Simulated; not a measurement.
# 1T-CaClBr bilayer (AA) in a perpendicular field

Wanted: the out-of-plane response of the 1T-CaClBr bilayer (AA). A positive field points along +c.

Calculated with an electronic-structure code; plane-wave DFT, LDA, built-in PAW, in the first sound run; inputs show where later runs differ.

### Step 1. Starting point

The cell holds 6 atoms: 2 Br, 2 Ca and 2 Cl. Its edges and angles: a = 4.016 Å, b = 4.016 Å, c = 49.820 Å, α = 90.0°, β = 90.0°, γ = 120.0°. Regions: layer 1: 1T-CaClBr, 3 atoms (1 Br, 1 Ca and 1 Cl); layer 2: 1T-CaClBr, 3 atoms (1 Br, 1 Ca and 1 Cl). Vacuum lies along c.

### Step 2. Relaxing the slab

The starting cell is a guess, so the in-plane lattice and the atoms are relaxed first, with the slab cut off from its images along the normal.

Contents of input.yaml:

```yaml
crystal:
  lattice:
    - [4.016226, 0.0, 0.0]
    - [-2.008113, 3.4781537433, 0.0]
    - [0.0, 0.0, 49.8195806721]
  atoms:
    - { symbol: Br, position: [0.6666666667, 0.3333333333, 0.4054630675] }
    - { symbol: Ca, position: [0.0, 0.0, 0.4401539719] }
    - { symbol: Cl, position: [0.3333333333, 0.6666666667, 0.4683859242] }
    - { symbol: Br, position: [0.6666666667, 0.3333333333, 0.5316140758] }
    - { symbol: Ca, position: [0.0, 0.0, 0.5663049802] }
    - { symbol: Cl, position: [0.3333333333, 0.6666666667, 0.5945369325] }
  periodic: [true, true, false]
kpoints:
  mp_grid: { grid: [12, 12, 1] }
hamiltonian:
  xc: lda
scf:
  occupations: { method: fermi_dirac, width: 0.05 }
  convergence: { dr2_threshold: 1.0e-09 }
relax:
  f_tol: 0.004
  max_steps: 90
  cell: {}
output:
  write_potential: true
  write_density: true
  volumetric_format: npy
```

The run is started by

```sh
$ dft run input.yaml --threads 4 --pin off --max-ram 6144MiB --backend cpu --events-out ev --progress --plain --runs-dir out
```

Numbers of over 12 decimals in the logs are rounded to 6 here.

What it wrote:

```text
Warning: relax.cell: scf.convergence.dr2_threshold = 1e-9 eV is looser than the 1.59100503701e-10 eV advised for a relaxation that steers and ends on the stress (1e-10 eV for each atom of the cell: 6, times the square of relax.cell.stress_2d_tol = 0.05 N/m over 19.4 Å (the atoms' height at the walk's start and 5 Å past either face), 2.575e-2 GPa, over a crystal's default 0.05). What an SCF threshold leaves in a stress goes as its square root, and in the free energy as the threshold itself, and one threshold admits the most on a small cell: [figures from the program's tests cut] Set scf.convergence.dr2_threshold to 1.59100503701e-10 eV or tighter. [rest of the remark cut]
Engine: dft, x86_64-unknown-linux-gnu
Pseudopotentials: kind: paw
Pseudopotential: Br, paw, valence charge 7, recommended cutoff 420 eV (normal), Br.paw
Pseudopotential: Ca, paw, valence charge 10, recommended cutoff 420 eV (normal), Ca.paw
Pseudopotential: Cl, paw, valence charge 7, recommended cutoff 420 eV (normal), Cl.paw
Functional definition: SPW92
  exchange = slater_x
  correlation = pw_c
Crystal: 6 atoms, lattice volume = 695.932 Å³
Basis set: ecut = 420 eV, 13715 PW (Γ)
Bands: 30, of which v1, the nominal top of the filled ones, is band 24 counted from 1 (23 counted from 0)
Symmetry: 6 space group operations
Space group: P3m1 (ITA 156), of the structure as read, at distance tolerance 8.9e-5 Å
k-points: 19 of 144 (time reversal used)
Non-local potential: Br, projectors of the file, l = 0: 2, l = 1: 2, l = 2: 2
Non-local potential: Ca, projectors of the file, l = 0: 3, l = 1: 2, l = 2: 2
Non-local potential: Cl, projectors of the file, l = 0: 2, l = 1: 2, l = 2: 2
PAW form: soft (Blöchl's): semilocal exchange-correlation on the pseudo side does not see the compensation charge
PAW frozen core: Br, regenerated for the run's functional, and the local potential with it (the file was generated under x = pbe(κ = 0.804, μ = 0.219515), c = pbe(β = 0.066725))
PAW frozen core: Ca, regenerated for the run's functional, and the local potential with it (the file was generated under x = pbe(κ = 0.804, μ = 0.219515), c = pbe(β = 0.066725))
PAW frozen core: Cl, regenerated for the run's functional, and the local potential with it (the file was generated under x = pbe(κ = 0.804, μ = 0.219515), c = pbe(β = 0.066725))
PAW one-centre angular grid: Br, 110 points (default); XC on 64 Gauss nodes
PAW one-centre angular grid: Ca, 110 points (default); XC on 64 Gauss nodes
PAW one-centre angular grid: Cl, 110 points (default); XC on 64 Gauss nodes
Initial density: superposition of atomic densities (neutral atoms: chi_scale 0, normalization atom), corrected by the library's trained network
Initial wavefunctions: pseudopotential atomic-orbital guess
Functional: x = slater, c = lda
SCF iter   1: F=—  HF=-11034.288795 eV  |F-HF|=—  |Δ(HF+E_count)|=         —  Δρ=2.66e-3  dr2=5.85e-2  ethr=1.77e-3  ⟨swp⟩=23.9  Hψ=6426  notcnv=0
preconditioner: auto → Resta (q_TF=auto, 1.747 Å⁻¹)  ε∞=1.6  [insulator: Δε(μ)=4.243 eV  Ē_g=9.979 eV  σ=0.050 eV  W_gap=1.00  n_scr=26 (ndim 8)  ℏωp=8.0 eV  f_vac=0.738  D(μ)=0.00/eV (n_scr^D=0)  ε∞_Penn≈1.6  vacuum switching on, ρ_ref=7.2e-3 e/Å³]
SCF iter   2: F=—  HF=-11034.277803 eV  |F-HF|=—  |Δ(HF+E_count)|=   1.10e-2  Δρ=1.36e-3  dr2=8.33e-3  ethr=1.22e-4  ⟨swp⟩=3.4  Hψ=1314  notcnv=0  defer=29
SCF iter   3: F=—  HF=-11034.276154 eV  |F-HF|=—  |Δ(HF+E_count)|=   1.65e-3  Δρ=5.74e-4  dr2=1.78e-3  ethr=1.74e-5  ⟨swp⟩=3.0  Hψ=1232  notcnv=0  defer=29
SCF iter   4: F=—  HF=-11034.275898 eV  |F-HF|=—  |Δ(HF+E_count)|=   2.56e-4  Δρ=9.50e-5  dr2=2.15e-4  ethr=3.71e-6  ⟨swp⟩=2.6  Hψ=913  notcnv=0  defer=29
SCF iter   5: F=—  HF=-11034.275864 eV  |F-HF|=—  |Δ(HF+E_count)|=   3.41e-5  Δρ=3.55e-5  dr2=8.33e-6  ethr=4.49e-7  ⟨swp⟩=2.6  Hψ=812  notcnv=0  defer=29
SCF iter   6: F=—  HF=-11034.275862 eV  |F-HF|=—  |Δ(HF+E_count)|=   1.66e-6  Δρ=9.04e-6  dr2=6.37e-7  ethr=1.74e-8  ⟨swp⟩=2.9  Hψ=1145  notcnv=0  defer=29
SCF iter   7: F=—  HF=-11034.275918 eV  |F-HF|=—  |Δ(HF+E_count)|=   5.63e-5  Δρ=2.76e-6  dr2=4.39e-8  ethr=1.33e-9  ⟨swp⟩=3.2  Hψ=1174  notcnv=0  defer=29
SCF iter   8: F=—  HF=-11034.275918 eV  |F-HF|=—  |Δ(HF+E_count)|=   2.51e-8  Δρ=1.16e-6  dr2=2.84e-8  ethr=9.14e-11  ⟨swp⟩=2.9  Hψ=1139  notcnv=0  defer=29
SCF iter   9: F=—  HF=-11034.275918 eV  |F-HF|=—  |Δ(HF+E_count)|=   6.14e-9  Δρ=3.86e-7  dr2=1.04e-9  ethr=5.91e-11  ⟨swp⟩=2.7  Hψ=841  notcnv=0  defer=29
SCF iter  10: F=-11034.275918 eV  HF=-11034.275918 eV  |F-HF|=1.82e-11  |Δ(HF+E_count)|=  2.73e-11  Δρ=1.09e-7  dr2=5.23e-11  ethr=2.08e-12  ⟨swp⟩=10.4  Hψ=4241  notcnv=0
SCF 1 converged in 10 iterations: F = -11034.275918 eV  dr2 = 5.23e-11
  greatest PAW one-centre occupation: 0.996 electrons in one spin orbital (limit 2), on the Ca atom at site 1 (counted from 0), in its partial waves of l = 0
relax step   1: F+E_penalty+E_count = -11034.27591839 eV  Δ(F+E_penalty+E_count) = +0.000e0 eV  max|allowed force component| = 5.667e-1 eV/Å  Δτ_max = 0.0000 Å  P = -1.249 N/m  Ω = 695.932 Å³  fix = [c, alpha, beta]  reactions: c +0.000 N/m  (10 SCF iters, accepted)
Crystal: 6 atoms, lattice volume = 701.779 Å³
Basis set: ecut = 420 eV, 13775 PW (Γ)
Initial density: handed on by an earlier stage of this run
Initial wavefunctions: those handed on with the density
iter 1 solved again at ethr=2.66e-4 eV; its pass at ethr=3.10e-3 eV (dr2=1.28e-1 eV) is discarded
SCF iter   1: F=—  HF=-11034.382854 eV  |F-HF|=—  |Δ(HF+E_count)|=         —  Δρ=2.41e-3  dr2=1.44e-1  ethr=2.66e-4  ⟨swp⟩=3.0  Hψ=4679  notcnv=0
eigensolver tolerance schedule calibrated: the retry pair's looser diagonalisation under-reported the residual by θ = 0.11 (0.11/decade); ethr = c·dr2/N_el runs at the constant in force after the calibration composes with the one it found (an armed cap, an earlier calibration), c = 8.7e-2
preconditioner: auto → Resta (q_TF=auto, 1.745 Å⁻¹)  ε∞=1.6  [insulator: Δε(μ)=4.295 eV  Ē_g=10.106 eV  σ=0.050 eV  W_gap=1.00  n_scr=26 (ndim 8)  ℏωp=7.9 eV  f_vac=0.745  D(μ)=0.00/eV (n_scr^D=0)  ε∞_Penn≈1.6  vacuum switching on, ρ_ref=7.4e-3 e/Å³]
SCF iter   2: F=—  HF=-11034.346399 eV  |F-HF|=—  |Δ(HF+E_count)|=   3.65e-2  Δρ=9.89e-4  dr2=1.17e-2  ethr=2.61e-4  ⟨swp⟩=4.1  Hψ=1403  notcnv=0  defer=15
SCF iter   3: F=—  HF=-11034.343724 eV  |F-HF|=—  |Δ(HF+E_count)|=   2.68e-3  Δρ=4.83e-4  dr2=1.53e-3  ethr=2.11e-5  ⟨swp⟩=3.2  Hψ=1149  notcnv=0  defer=22
SCF iter   4: F=—  HF=-11034.343539 eV  |F-HF|=—  |Δ(HF+E_count)|=   1.85e-4  Δρ=1.72e-4  dr2=3.80e-4  ethr=2.76e-6  ⟨swp⟩=2.8  Hψ=961  notcnv=0  defer=22
[...]
SCF iter   5: F=—  HF=-11034.368558 eV  |F-HF|=—  |Δ(HF+E_count)|=   1.15e-5  Δρ=4.18e-5  dr2=8.06e-6  ethr=2.27e-7  ⟨swp⟩=3.1  Hψ=1021  notcnv=0  defer=11
SCF iter   6: F=—  HF=-11034.368552 eV  |F-HF|=—  |Δ(HF+E_count)|=   6.73e-6  Δρ=1.25e-5  dr2=1.00e-6  ethr=1.68e-8  ⟨swp⟩=2.4  Hψ=1023  notcnv=0  defer=11
SCF iter   7: F=—  HF=-11034.368611 eV  |F-HF|=—  |Δ(HF+E_count)|=   5.96e-5  Δρ=3.25e-6  dr2=5.63e-8  ethr=2.09e-9  ⟨swp⟩=3.1  Hψ=1279  notcnv=0  defer=11
SCF iter   8: F=—  HF=-11034.368611 eV  |F-HF|=—  |Δ(HF+E_count)|=   1.45e-8  Δρ=6.94e-7  dr2=5.25e-9  ethr=1.17e-10  ⟨swp⟩=2.4  Hψ=1034  notcnv=0  defer=11
SCF iter   9: F=-11034.368611 eV  HF=-11034.368611 eV  |F-HF|=1.93e-10  |Δ(HF+E_count)|=  7.82e-10  Δρ=2.45e-7  dr2=4.66e-10  ethr=2.08e-12  ⟨swp⟩=11.3  Hψ=4483  notcnv=0
SCF 3 converged in 9 iterations: F = -11034.368611 eV  dr2 = 4.66e-10
relax step   3: F+E_penalty+E_count = -11034.36861123 eV  Δ(F+E_penalty+E_count) = -2.508e-2 eV  max|allowed force component| = 2.266e-2 eV/Å  Δτ_max = 0.1947 Å  P = +0.189 N/m  Ω = 701.814 Å³  energy of the carried Pulay correction = -1.106e-4 eV  fix = [c, alpha, beta]  reactions: c +0.000 N/m  (9 SCF iters, accepted)
[...]
relax step   4: F+E_penalty+E_count = -11034.36925897 eV  Δ(F+E_penalty+E_count) = -6.477e-4 eV  max|allowed force component| = 4.653e-3 eV/Å  Δτ_max = 0.0168 Å  P = +0.149 N/m  Ω = 704.053 Å³  energy of the carried Pulay correction = -1.524e-4 eV  fix = [c, alpha, beta]  reactions: c +0.000 N/m  (7 SCF iters, accepted)
[...]
relax step   5: F+E_penalty+E_count = -11034.36951323 eV  Δ(F+E_penalty+E_count) = -2.543e-4 eV  max|allowed force component| = 1.263e-2 eV/Å  Δτ_max = 0.0070 Å  P = +0.029 N/m  Ω = 707.303 Å³  energy of the carried Pulay correction = -2.129e-4 eV  fix = [c, alpha, beta]  reactions: c +0.000 N/m  (7 SCF iters, accepted)
[...]
relax step   6: F+E_penalty+E_count = -11034.36954439 eV  Δ(F+E_penalty+E_count) = -3.116e-5 eV  max|allowed force component| = 6.564e-4 eV/Å  Δτ_max = 0.0046 Å  P = -0.001 N/m  Ω = 707.553 Å³  energy of the carried Pulay correction = -2.176e-4 eV  fix = [c, alpha, beta]  reactions: c -0.000 N/m  (7 SCF iters, accepted)
Initial wavefunctions: pseudopotential atomic-orbital guess (no wavefunctions were taken with the density)
iter 1 solved again at ethr=4.30e-7 eV; its pass at ethr=3.10e-3 eV (dr2=2.06e-4 eV) is discarded
SCF iter   1: F=—  HF=-11034.369655 eV  |F-HF|=—  |Δ(HF+E_count)|=         —  Δρ=7.99e-6  dr2=5.23e-8  ethr=4.30e-7  ⟨swp⟩=5.9  Hψ=8651  notcnv=0
eigensolver tolerance schedule: the retry pair's looser diagonalisation over-reported the residual by 3943.35 of it (diagonalisation noise at 1.21 of the residual, at the tolerance the schedule requests for it); recorded, not acted on — ethr = c·dr2/N_el stays at c = 1.0e-1
preconditioner: auto → Resta (q_TF=auto, 1.742 Å⁻¹)  ε∞=1.6  [insulator: Δε(μ)=4.594 eV  Ē_g=10.191 eV  σ=0.050 eV  W_gap=1.00  n_scr=26 (ndim 8)  ℏωp=7.9 eV  f_vac=0.751  D(μ)=0.00/eV (n_scr^D=0)  ε∞_Penn≈1.6  vacuum switching on, ρ_ref=7.5e-3 e/Å³]
SCF iter   2: F=—  HF=-11034.369749 eV  |F-HF|=—  |Δ(HF+E_count)|=   9.40e-5  Δρ=4.16e-6  dr2=1.63e-8  ethr=1.09e-10  ⟨swp⟩=4.9  Hψ=2076  notcnv=0
SCF iter   3: F=—  HF=-11034.369764 eV  |F-HF|=—  |Δ(HF+E_count)|=   1.46e-5  Δρ=1.46e-6  dr2=2.50e-9  ethr=3.39e-11  ⟨swp⟩=2.2  Hψ=1031  notcnv=0
SCF iter   4: F=-11034.369769 eV  HF=-11034.369769 eV  |F-HF|=4.74e-8  |Δ(HF+E_count)|=   5.17e-6  Δρ=2.31e-7  dr2=5.97e-10  ethr=2.08e-12  ⟨swp⟩=18.4  Hψ=5246  notcnv=0
SCF 7 converged in 4 iterations: F = -11034.369769 eV  dr2 = 5.97e-10
relax step   7: F+E_penalty+E_count = -11034.36976934 eV  Δ(F+E_penalty+E_count) = -2.250e-4 eV  max|allowed force component| = 6.288e-4 eV/Å  Δτ_max = 0.0000 Å  P = -0.000 N/m  Ω = 707.553 Å³  fix = [c, alpha, beta]  reactions: c -0.000 N/m  stress off target by 6.73e-5 N/m on what of the cell is left free  SCF on the basis re-selected at this cell (its energy is not comparable with the rows above)  (4 SCF iters)
basis re-selected at this cell: Δ(F+E_penalty+E_count) = -2.250e-4 eV, ΔP = +0.001 N/m vs the last step (what re-selecting the basis moved, of the pressure what is left beyond the Pulay correction that the steps carried, after the strain that the cell walked since its last selection, with what the two solves' SCF thresholds leave and, on support functions, any second-order correction that the steps lacked; it is no measure of the basis error at this ecutwfc). The dense FFT grid was sized anew with the basis: this SCF ran on 30×30×360 points, the steps before it on 27×27×360, so part of this shift can come from that change (see relax.cell in the input reference). [rest of the remark cut]
WARN: The output density's exchange-correlation potential varies sharply where the density is thin. Do not read a vacuum level from v_tot or v_xc, or from such a field of the output density. On a cell that repeats whose density bears no net charge and no dipole along the vacuum's axis use v_es (v_loc + v_h of the components); under efield.dipole_correction with no amplitude use v_es + v_field, which holds any externa [...]
SCF converged after 4 iterations
Free energy (F): -11034.369769 eV
Harris-Foulkes:  -11034.369769 eV  (|F-HF|=4.74e-8)
Internal energy: -11034.369769 eV  (E = F + TS)
E sigma→0 (E₀):  -11034.369769 eV
Fermi energy:    -5.319808 eV
--- Per-component energies (eV) ---
  E_band       = -887.294990
  E_kinetic    = 1149.218378
  E_local      = -132017.389037  (includes V_loc(G=0)·N_el)
  E_nonlocal   = 338.310073
  E_hartree    = 65295.729109
  E_xc         = -1007.554828
  E_vxc        = -796.255520  (∫ρ·V_xc dr)
  E_paw        = -7204.493694  (= ΣΔE_a)
  E_vpaw       = -152.639587  (= ΣTr[D̂ρ^β])
  E_aug_tail   = 0.000186  (compensation charges beyond the density's cutoff)
  E_ewald      = 62410.449706
  E_core_change = 1.360338  (= ΣΔE_core)
  E_smearing   = -0.000000  (= −TS)
  E_closure    = 0.000000  (closes the sum)
  Σ components = -11034.369769   (vs F -11034.369769, Δ=0.00e0)
--- Forces (eV/Å), atoms counted from 1 ---
  atom   1  Br     0.00000000     0.00000000     0.00006584
  atom   2  Ca     0.00000000    -0.00000000     0.00048913
  atom   3  Cl     0.00000000    -0.00000000    -0.00013300
  atom   4  Br     0.00000000     0.00000000    -0.00029672
  atom   5  Ca     0.00000000    -0.00000000    -0.00012814
  atom   6  Cl    -0.00000000    -0.00000000    -0.00075514
  max |Σ_I F_I| component: 7.58e-4 eV/Å
--- 2D stress c σ (N/m, compression-positive) ---
       -0.000067      -0.000000      -0.000000
       -0.000000      -0.000067      -0.000000
       -0.000000      -0.000000      -0.000000
  P = ½ c Tr σ = -0.0001 N/m
--- Band table (eV; the first three rows and the last of 19) ---
  k-point 0: bands = [... 20 lower, -7.9134, -7.8040, -7.6295, -7.6295, -2.5353, -2.1408, -2.1408, -2.0700, ... 2 higher]
  k-point 1: bands = [... 20 lower, -7.9512, -7.9028, -7.6778, -7.6670, -2.3678, -2.1960, -2.0543, -2.0027, ... 2 higher]
  k-point 2: bands = [... 20 lower, -8.1234, -8.0478, -7.7646, -7.7328, -2.4798, -2.1834, -1.8217, -1.7996, ... 2 higher]
  k-point 18: bands = [... 20 lower, -8.5452, -8.4692, -8.4589, -8.1960, -1.9057, -1.8125, -1.5536, -1.5030, ... 2 higher]
--- Relaxed structure (6 steps of the walk, 6 accepted, 1 SCFs on fresh bases) ---
  F+E_penalty+E_count = -11034.36976934 eV   max|allowed force component| = 6.288e-4 eV/Å   (the final SCF, on the basis selected at the relaxed cell)
  cell:  # Å, volume = 707.5532 Å³
    - [4.049619, 0, 0]
    - [-2.024810, 3.507073, 0]
    - [0, 0, 49.8195806721]
  atoms:
    - { symbol: Br, position: [0.666667, 0.333333, 0.412369] }
    - { symbol: Ca, position: [0, 0, 0.444230] }
    - { symbol: Cl, position: [0.333333, 0.666667, 0.471187] }
    - { symbol: Br, position: [0.666667, 0.333333, 0.529305] }
    - { symbol: Ca, position: [0, 0, 0.561218] }
    - { symbol: Cl, position: [0.333333, 0.666667, 0.588148] }
```

It took 34 s on 4 threads of Intel Xeon 6975P-C (Granite Rapids), shared host; peak memory 1.1 GiB; 2.2 min of CPU time.

Step by step:

| step | energy less that of the first step (eV) | largest force component (eV/Å) | volume (Å³) |
| --- | --- | --- | --- |
| 1 | 0.0000 | 0.5667 | 695.93 |
| 2 | -0.0676 | 0.2332 | 701.78 |
| 3 | -0.0927 | 0.0227 | 701.81 |
| 4 | -0.0933 | 0.0047 | 704.05 |
| 5 | -0.0936 | 0.0126 | 707.30 |
| 6 | -0.0936 | 0.0007 | 707.55 |
| 7* | -0.0939 | 0.0006 | 707.55 |

Relaxation steps marked * repeat the geometry before them on a plane-wave basis chosen anew for their cell, so energy and pressure can jump there.

The run keeps the 6 symmetry operations that it works with, so distortions that break them were not tested.

| cell as run | before | after | change |
| --- | --- | --- | --- |
| a (Å) | 4.016 | 4.050 | +0.8 % |
| b (Å) | 4.016 | 4.050 | +0.8 % |

The atoms that moved most (Å, along periodic axes as changes of fractional coordinates times the final cell, across vacuum about the mean position):

| atom | dx | dy | dz | length |
| --- | --- | --- | --- | --- |
| Br1 | 0.000 | 0.000 | 0.344 | 0.344 |
| Cl6 | 0.000 | 0.000 | -0.318 | 0.318 |
| Ca5 | 0.000 | 0.000 | -0.253 | 0.253 |
| Ca2 | 0.000 | 0.000 | 0.203 | 0.203 |
| Cl3 | 0.000 | 0.000 | 0.140 | 0.140 |
| Br4 | 0.000 | 0.000 | -0.115 | 0.115 |

The relaxed structure:

```xyz
6
Lattice="4.0496 0.0000 0.0000 -2.0248 3.5071 0.0000 0.0000 0.0000 49.8196" Properties=species:S:1:pos:R:3
Br    2.0248    1.1690   20.5441
Ca    0.0000    0.0000   22.1314
Cl    0.0000    2.3380   23.4744
Br    2.0248    1.1690   26.3698
Ca    0.0000    0.0000   27.9597
Cl    0.0000    2.3380   29.3013
```

Numbers from this step:

```yaml
gap_on_the_k_mesh: 4.594 eV
```

The lattice constant a goes from 4.016 to 4.050 Å.

[end of part 1 of 3]

[Logs are printed without paths, hosts, clocks, repeated set-up lines and the standing remarks that a program may print on its own settings, such as how far it seeks lower states.]

[Hosts, paths, dates, database ids (printed as entryN), source tags and the programs' standing remarks are cut or masked in the printed files.]

[Maps of the electrostatic potential energy from the program leave out the sawtooth potential of an applied field or a dipole correction, so their vacuum need not be flat; planar profiles and work functions include it.]
